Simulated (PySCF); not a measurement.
H2I2Si (SMILES I[SiH2]I), singlet, geometry from GFN2-xTB (all electrons, no relativity); PySCF with B3LYP/3-21G.

Input for PySCF:
```python
from pyscf import gto, scf, dft

mol = gto.Mole()
mol.atom = '''
    Si    0.002634   -1.216154    0.045901
    I     2.007834    0.202067   -0.015650
    I    -2.008692    0.193985    0.000701
    H     0.009188   -1.936042    1.300149
    H    -0.000602   -2.028559   -1.150513
'''
mol.basis = '3-21g'
mol.charge = 0
mol.spin = 0
mol.verbose = 4
mol.build()

mf = dft.RKS(mol)
mf.xc = 'b3lyp'
mf.kernel()
```

It wrote (shortened):

```
PySCF version 2.14.0

[INPUT] verbose = 4
[INPUT] num. atoms = 5
[INPUT] num. electrons = 122
[INPUT] charge = 0
[INPUT] spin (= nelec alpha-beta = 2S) = 0
[INPUT] symmetry False subgroup None
[INPUT] Mole.unit = angstrom
[INPUT] Symbol           X                Y                Z      unit          X                Y                Z       unit  Magmom
[INPUT]  1 Si     0.002634000000  -1.216154000000   0.045901000000 AA    0.004977538612  -2.298197985294   0.086740318844 Bohr   0.0
[INPUT]  2 I      2.007834000000   0.202067000000  -0.015650000000 AA    3.794256363590   0.381851288812  -0.029574213849 Bohr   0.0
[INPUT]  3 I     -2.008692000000   0.193985000000   0.000701000000 AA   -3.795877748605   0.366578522274   0.001324698013 Bohr   0.0
[INPUT]  4 H      0.009188000000  -1.936042000000   1.300149000000 AA    0.017362803633  -3.658589145655   2.456925531127 Bohr   0.0
[INPUT]  5 H     -0.000602000000  -2.028559000000  -1.150513000000 AA   -0.001137615127  -3.833420937522  -2.174154472752 Bohr   0.0

nuclear repulsion = 735.143744159745
number of shells = 37
number of NR pGTOs = 195
number of NR cGTOs = 79
basis = 3-21g
ecp = {}

******** <class 'pyscf.dft.rks.RKS'> ********
method = RKS
initial guess = minao
damping factor = 0
level_shift factor = 0
DIIS = <class 'pyscf.scf.diis.CDIIS'>
diis_start_cycle = 1
diis_space = 8
diis_damp = 0
SCF conv_tol = 1e-09
SCF conv_tol_grad = None
SCF max_cycles = 50
direct_scf = True
direct_scf_tol = 1e-13
XC library pyscf.dft.libxc version 7.1.2
    S. Lehtola, C. Steigemann, M. J. T. Oliveira, and M. A. L. Marques,  SoftwareX 7, 1–5 (2018)
XC functionals = b3lyp
    P. J. Stephens, F. J. Devlin, C. F. Chabalowski, and M. J. Frisch,  J. Phys. Chem. 98, 11623 (1994)
radial grids:
    Treutler-Ahlrichs [JCP 102, 346 (1995); DOI:10.1063/1.469408] (M4) radial grids

becke partition: Becke, JCP 88, 2547 (1988); DOI:10.1063/1.454033
pruning grids: <function nwchem_prune>
grids dens level: 3
symmetrized grids: False
atomic radii adjust function: <function treutler_atomic_radii_adjust>
small_rho_cutoff = 0
Set gradient conv threshold to 3.16228e-05
Initial guess from minao.
tot grids = 82712
init E= -14034.2725784399
  HOMO = -0.328272710530285  LUMO = -0.102981236961722  gap/eV = 6.13049
cycle= 1 E= -14069.1937818669  delta_E= -34.9  |g|= 0.338  |ddm|= 2.41
  HOMO = -0.240884168790787  LUMO = -0.0783021585799963  gap/eV = 4.42408
cycle= 2 E= -14069.1635886502  delta_E= 0.0302  |g|= 0.418  |ddm|= 1.73
  HOMO = -0.265820264960092  LUMO = -0.0577445049520928  gap/eV = 5.66203
cycle= 3 E= -14069.2395170463  delta_E= -0.0759  |g|= 0.0234  |ddm|= 1.02
  HOMO = -0.26865569980633  LUMO = -0.0628590532455475  gap/eV = 5.60001
cycle= 4 E= -14069.2397807419  delta_E= -0.000264  |g|= 0.00434  |ddm|= 0.0723
  HOMO = -0.267639512574333  LUMO = -0.0615141338598564  gap/eV = 5.60896
cycle= 5 E= -14069.2397883101  delta_E= -7.57e-06  |g|= 0.000694  |ddm|= 0.0113
  HOMO = -0.2677603090752  LUMO = -0.0615629774277899  gap/eV = 5.61092
cycle= 6 E= -14069.2397885549  delta_E= -2.45e-07  |g|= 4.18e-05  |ddm|= 0.00207
  HOMO = -0.267764821835443  LUMO = -0.0615656500739132  gap/eV = 5.61097
cycle= 7 E= -14069.2397885558  delta_E= -8.97e-10  |g|= 3.77e-06  |ddm|= 0.000156
  HOMO = -0.267764290303389  LUMO = -0.0615648472699086  gap/eV = 5.61097
Extra cycle  E= -14069.2397885559  delta_E= -7.28e-11  |g|= 2.63e-06  |ddm|= 2.67e-05
converged SCF energy = -14069.2397885559
```
